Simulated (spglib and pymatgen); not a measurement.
```
Na2CO3
1.0
    4.58854    -2.64271     0.00000
    4.58854     2.64271     0.00000
   -0.62332     0.00000     6.25418
Na C O
4 2 6
Direct
  0.00000   0.00000   0.00000
  0.00000   0.00000   0.50000
  0.32621   0.32621   0.22867
  0.67379   0.67379   0.77133
  0.33034   0.33034   0.75481
  0.66966   0.66966   0.24519
  0.61226   0.18550   0.73963
  0.38774   0.81450   0.26037
  0.81450   0.38774   0.26037
  0.18550   0.61226   0.73963
  0.19248   0.19248   0.78833
  0.80752   0.80752   0.21167
```

**Question.** Reduce this cell to its standard setting and name the space group.

**Answer.** Monoclinic, point group 2/m, Pearson symbol mS24; the primitive cell holds 12 atoms. Sites, in one of the equivalent choices of origin:

Space group C2/m (No. 12); a = 9.1771 Å, b = 5.2854 Å, c = 6.2852 Å, α = γ = 90.00°, β = 95.69°

```json
[
 {"atom": "Na", "site": "2a", "symmetry": "2/m", "x": "0.0000", "y": "0.0000", "z": "0.0000"},
 {"atom": "Na", "site": "2c", "symmetry": "2/m", "x": "0.5000", "y": "0.5000", "z": "0.5000"},
 {"atom": "Na", "site": "4i", "symmetry": "m", "x": "0.3262", "y": "0.0000", "z": "0.2287"},
 {"atom": "C", "site": "4i", "symmetry": "m", "x": "0.1697", "y": "0.5000", "z": "0.2452"},
 {"atom": "O", "site": "8j", "symmetry": "1", "x": "0.1011", "y": "0.2866", "z": "0.2604"},
 {"atom": "O", "site": "4i", "symmetry": "m", "x": "0.1925", "y": "0.0000", "z": "0.7883"}
]
```

Coordinates from mp-1101899 of the Materials Project (computed, not measured). (spglib and pymatgen; tolerance 0.01 Å.)
